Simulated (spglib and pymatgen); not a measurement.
Simulated powder pattern, Fe Kα, λ = 1.93735 Å (kinematic, ideal powder, no thermal factors, no anomalous dispersion; the 14 strongest lines at most, above 1 %, up to 2θ = 90°):

| 2θ (°) | I/Imax (%) |
|---|---|
| 32.67 | 17 |
| 39.19 | 18 |
| 39.42 | 19 |
| 45.89 | 28 |
| 51.91 | 14 |
| 52.10 | 100 |
| 52.80 | 73 |
| 56.14 | 27 |
| 60.29 | 16 |
| 62.69 | 28 |
| 65.38 | 17 |
| 71.34 | 10 |
| 81.81 | 12 |
| 81.96 | 14 |

**Question.** Pick the candidate that matches the pattern.
(A) EuCo9Si2, I4₁/amd, origin choice 1 (No. 141), a = b = 9.7427 Å, c = 6.3189 Å, α = β = γ = 90.00°
(B) Sc2Co3Si5, C2/c (No. 15), a = 10.4740 Å, b = 11.2210 Å, c = 5.3472 Å, α = γ = 90.00°, β = 118.03°
(C) Ce2Co3Si5, Ibam (No. 72), a = 9.6534 Å, b = 11.2848 Å, c = 5.6290 Å, α = β = γ = 90.00°
(D) Tb2Co3Si5, Ibam (No. 72), a = 9.5973 Å, b = 11.3213 Å, c = 5.5514 Å, α = β = γ = 90.00°

**Answer.** A, EuCo9Si2, I4₁/amd, origin choice 1 (No. 141), a = b = 9.7427 Å, c = 6.3189 Å, α = β = γ = 90.00°

Other candidates: Sc2Co3Si5, DFT-relaxed, Materials Project mp-1189235; Ce2Co3Si5, DFT-relaxed, Materials Project mp-1189037; Tb2Co3Si5, DFT-relaxed, Materials Project mp-1106079.

Coordinates from mp-1192337 of the Materials Project (computed, not measured). By spglib and pymatgen, symprec 0.01 Å.
